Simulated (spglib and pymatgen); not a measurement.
## TbAl₃Ni₂: one structure

```
TbAl3Ni2
1.0
    8.97895     0.00000     0.00000
   -4.48948     7.77600     0.00000
    0.00000     0.00000     4.04054
Tb Al Ni
3 9 6
Cartesian
  4.48948   2.59200   2.02027
  0.00000   5.18400   2.02027
  0.00000   0.00000   0.00000
 -2.24474   3.88800   0.00000
  4.48948   0.00000   0.00000
  2.24474   3.88800   0.00000
 -3.15577   5.46595   2.02027
 -1.33371   2.31005   2.02027
  2.66742   0.00000   2.02027
  6.31153   0.00000   2.02027
  1.33371   2.31005   2.02027
  3.15577   5.46595   2.02027
  2.43523   1.40598   0.00000
  2.05424   6.37002   0.00000
  0.00000   2.81196   0.00000
  4.48948   4.96403   0.00000
  6.54372   1.40598   0.00000
 -2.05424   6.37002   0.00000
```

**Question.** Give the reciprocal lattice vectors (with 2π) and the volume of the Brillouin zone.

**Answer.** rows in 1/Å:
```
0.6998  0.4040  0.0000
0.0000  0.8080  0.0000
0.0000  0.0000  1.5550
```

Zone volume 0.8793 Å⁻³.

**Question.** Reduce the Γ-centred 6×6×11 Monkhorst–Pack mesh by symmetry and time reversal: how many points are left?

**Answer.** 42 of 396.

**Question.** Give a standard band path and its points in this reciprocal basis.

**Answer.** Several could match; the one computed here: the path of Hinuma et al. (seekpath, lattice type hP2): Γ–M, M–K, K–Γ, Γ–A, A–L, L–H, H–A, L–M, H–K.

```
point      k1      k2      k3
-----  ------  ------  ------
Γ      0.0000  0.0000  0.0000
M      0.5000  0.0000  0.0000
K      0.3333  0.3333  0.0000
A      0.0000  0.0000  0.5000
L      0.5000  0.0000  0.5000
H      0.3333  0.3333  0.5000
```

The structure is the DFT-relaxed one (GGA, GGA+U or r2SCAN) of Materials Project entry mp-1208327. Worked out with spglib and pymatgen to 0.01 Å.
